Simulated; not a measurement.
Unnamed-code run on a (100) slab of KBr (cut from a parent of space group no. 225; 8 atoms in the cell): self-consistent single point.

Method of the run: PBE (plane waves, PAW; the unnamed code).

The change in words: vacuum of 12 angstrom (first run: 14 Å). Reference geometry:
```
CELL_PARAMETERS angstrom
      4.57345     0.00000     0.00000
     -4.57345     4.57345     0.00000
      0.00000     0.00000    23.88360
ATOMIC_POSITIONS crystal
  Br 0.00000 0.00000 0.29309
  Br 0.00000 0.50000 0.43103
  Br 0.00000 0.00000 0.56897
  Br 0.00000 0.50000 0.70691
  K  0.00000 0.00000 0.43103
  K  0.00000 0.50000 0.29309
  K  0.00000 0.00000 0.70691
  K  0.00000 0.50000 0.56897
```

Reference input (self-consistent single point, DFT, PBE, plane waves, default PAW files): basis.ecutwfc = 420 eV; kpoints.mp_grid.grid = 5 5 1; hamiltonian.xc = pbe; hamiltonian.pseudopotentials = {kind: paw} (the program's default PAW files); scf.occupations.method = gaussian; scf.occupations.width = 0.272 eV. This run's input differs from it in these lines:

Input for the unnamed code:
```diff
@@ -5,12 +5,12 @@
     - [-4.573454, 4.573454, 0.000000]
-    - [0.000000, 0.000000, 23.883600]
+    - [0.000000, 0.000000, 21.883607]
   atoms:
-    - { symbol: Br, position: [0.000000, 0.000000, 0.293088] }
-    - { symbol: Br, position: [0.000000, 0.500000, 0.431028] }
-    - { symbol: Br, position: [0.000000, 0.000000, 0.568972] }
-    - { symbol: Br, position: [0.000000, 0.500000, 0.706912] }
-    - { symbol: K, position: [0.000000, 0.000000, 0.431028] }
-    - { symbol: K, position: [0.000000, 0.500000, 0.293088] }
-    - { symbol: K, position: [0.000000, 0.000000, 0.706912] }
-    - { symbol: K, position: [0.000000, 0.500000, 0.568972] }
+    - { symbol: Br, position: [0.000000, 0.000000, 0.274178] }
+    - { symbol: Br, position: [1.000000, 0.500000, 0.424724] }
+    - { symbol: Br, position: [0.000000, 0.000000, 0.575276] }
+    - { symbol: Br, position: [1.000000, 0.500000, 0.725822] }
+    - { symbol: K, position: [0.000000, 0.000000, 0.424724] }
+    - { symbol: K, position: [1.000000, 0.500000, 0.274178] }
+    - { symbol: K, position: [0.000000, 0.000000, 0.725822] }
+    - { symbol: K, position: [1.000000, 0.500000, 0.575276] }
 basis:
```

Log, with long lists cut:

```
SCF iter   1: F=—  HF=-17297.661984 eV  |F-HF|=—  |Δ(HF+E_count)|=         —  Δρ=3.17e-4  dr2=1.16e-3  ethr=1.77e-3  ⟨swp⟩=8.3  Hψ=1139  notcnv=0
all-band conjugate gradients solve this SCF's bands
preconditioner: auto → Resta (q_TF=auto, 1.966 Å⁻¹)
SCF iter   2: F=—  HF=-17297.663342 eV  |F-HF|=—  |Δ(HF+E_count)|=   1.36e-3  Δρ=1.81e-4  dr2=3.15e-4  ethr=1.82e-6  ⟨swp⟩=2.8  Hψ=618  notcnv=0
SCF iter   3: F=—  HF=-17297.663528 eV  |F-HF|=—  |Δ(HF+E_count)|=   1.86e-4  Δρ=7.75e-5  dr2=3.35e-5  ethr=4.92e-7  ⟨swp⟩=2.0  Hψ=396  notcnv=0
SCF iter   4: F=—  HF=-17297.663634 eV  |F-HF|=—  |Δ(HF+E_count)|=   1.06e-4  Δρ=2.87e-5  dr2=4.04e-6  ethr=5.24e-8  ⟨swp⟩=2.0  Hψ=328  notcnv=0
SCF iter   5: F=—  HF=-17297.663640 eV  |F-HF|=—  |Δ(HF+E_count)|=   6.33e-6  Δρ=4.25e-6  dr2=1.26e-7  ethr=6.32e-9  ⟨swp⟩=2.0  Hψ=387  notcnv=0
SCF iter   6: F=-17297.663640 eV  HF=-17297.663640 eV  |F-HF|=2.08e-8  |Δ(HF+E_count)|=   1.61e-8  Δρ=1.23e-6  dr2=1.06e-8  ethr=1.56e-10  ⟨swp⟩=12.0  Hψ=1250  notcnv=0
SCF 1 converged in 6 iterations: F = -17297.663640 eV  dr2 = 1.06e-8
Free energy (F): -17297.663640 eV
Internal energy: -17297.663640 eV  (E = F + TS)
E sigma→0 (E₀):  -17297.663640 eV
Fermi energy:    0.749028 eV
--- Forces (eV/Å), atoms counted from 1 ---
  atom   1  Br     0.00000000     0.00000000    -0.11926739
  atom   2  Br     0.00000000     0.00000000    -0.01930499
  atom   3  Br     0.00000000     0.00000000     0.01930499
  atom   4  Br     0.00000000     0.00000000     0.11926739
  atom   5  K      0.00000000     0.00000000    -0.01055679
  atom   6  K      0.00000000     0.00000000     0.01158251
  atom   7  K      0.00000000     0.00000000    -0.01158251
  atom   8  K      0.00000000     0.00000000     0.01055679
--- Stress (GPa, compression-positive) ---
        0.806316       0.000000       0.000000
        0.000000       0.806316       0.000000
        0.000000       0.000000       0.406867
  P = ⅓ Tr σ = 0.6732 GPa (6.732 kbar)
  The stress holds the Pulay correction. Without it, at fixed plane waves, as pw.x and ABINIT print it: P = 0.6698 GPa
```

The run converged in 6 iterations. Against the reference run the free energy is nearly the same (within 1 meV/atom), the largest force stays at 0.119 eV/Å and the gap on the mesh goes from 4.463 to 4.451 eV.

The starting cell comes from a database of computed structures (which also holds hypothetical and non-ambient phases and stackings), without a prior relaxation at this level. The slab is cut from that crystal, and its faces are unrelaxed. Its lattice was rescaled in the plane by a random factor within 2.5 % of one. Spin polarisation is off, though cut faces can carry moments; a gap of a slab can lie between surface states.
